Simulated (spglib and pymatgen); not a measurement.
An unreduced description of a crystal follows.

```xyz
10
Lattice="6.6029 -9.0108 -9.5734 -9.6965 6.8706 9.4540 5.4358 -0.8628 -6.7431" Properties=species:S:1:pos:R:3 pbc="T T T"
N      6.8910    -6.5800   -10.2304
N     -0.1500    -0.1867    -1.7091
N     -2.4795     3.0258     1.0664
N      8.7243    -9.1163   -12.2734
N      1.3429    -2.1898    -4.4888
N      4.1178    -2.7963    -6.1964
W     -1.7448    -1.2263    -1.0701
W      0.9708    -1.7514    -2.7051
Y     -3.2422     0.7985     1.4348
Y      2.6530    -4.0656    -4.8101
```

Task: Determine the space group and list the independent atoms.

Result: Orthorhombic, point group mm2, Pearson symbol oS20; the primitive cell holds 10 atoms. Sites, in one of the equivalent choices of origin:

Space group Ama2 (No. 40); a = 3.7637 Å, b = 14.7119 Å, c = 5.4721 Å, α = β = γ = 90.00°

| atom | site | symmetry | x | y | z |
|---|---|---|---|---|---|
| Y | 4b | m.. | 0.2500 | 0.3293 | 0.2600 |
| W | 4b | m.. | 0.2500 | 0.0885 | 0.2119 |
| N | 4b | m.. | 0.2500 | 0.1970 | 0.0324 |
| N | 4b | m.. | 0.7500 | 0.0549 | 0.1212 |
| N | 4b | m.. | 0.2500 | 0.1176 | 0.5343 |

The structure is the DFT-relaxed one (GGA, GGA+U or r2SCAN) of Materials Project entry mp-989617. Worked out with spglib and pymatgen to 0.01 Å.
